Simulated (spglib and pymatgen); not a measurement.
Given:

```yaml
crystal:
  lattice:
    - [9.24780, 0.00000, 0.00000]
    - [-4.62390, 8.00883, 0.00000]
    - [0.00000, 0.00000, 5.24447]
  atoms:
    - { symbol: Ba, position: [0.00000, 0.00000, 0.50000] }
    - { symbol: Ba, position: [0.66667, 0.33333, 0.00000] }
    - { symbol: Ba, position: [0.33333, 0.66667, 0.00000] }
    - { symbol: I, position: [0.59314, 0.00000, 0.50000] }
    - { symbol: I, position: [0.40686, 0.40686, 0.50000] }
    - { symbol: I, position: [0.00000, 0.59314, 0.50000] }
    - { symbol: I, position: [0.00000, 0.25717, 0.00000] }
    - { symbol: I, position: [0.25717, 0.00000, 0.00000] }
    - { symbol: I, position: [0.74283, 0.74283, 0.00000] }
```

Q: Find the space group, the conventional cell and the occupied Wyckoff positions.

A: Hexagonal, point group -6m2, Pearson symbol hP9; the primitive cell holds 9 atoms. Sites, in one of the equivalent choices of origin:

Space group P-62m (No. 189); a = b = 9.2478 Å, c = 5.2445 Å, α = β = 90.00°, γ = 120.00°

```json
[
 {"atom": "Ba", "site": "1b", "symmetry": "-62m", "x": "0.0000", "y": "0.0000", "z": "0.5000"},
 {"atom": "Ba", "site": "2c", "symmetry": "-6..", "x": "0.3333", "y": "0.6667", "z": "0.0000"},
 {"atom": "I", "site": "3g", "symmetry": "m2m", "x": "0.4069", "y": "0.4069", "z": "0.5000"},
 {"atom": "I", "site": "3f", "symmetry": "m2m", "x": "0.0000", "y": "0.2572", "z": "0.0000"}
]
```

Structure: Materials Project mp-568536, relaxed with DFT. Worked out with spglib and pymatgen to 0.01 Å.
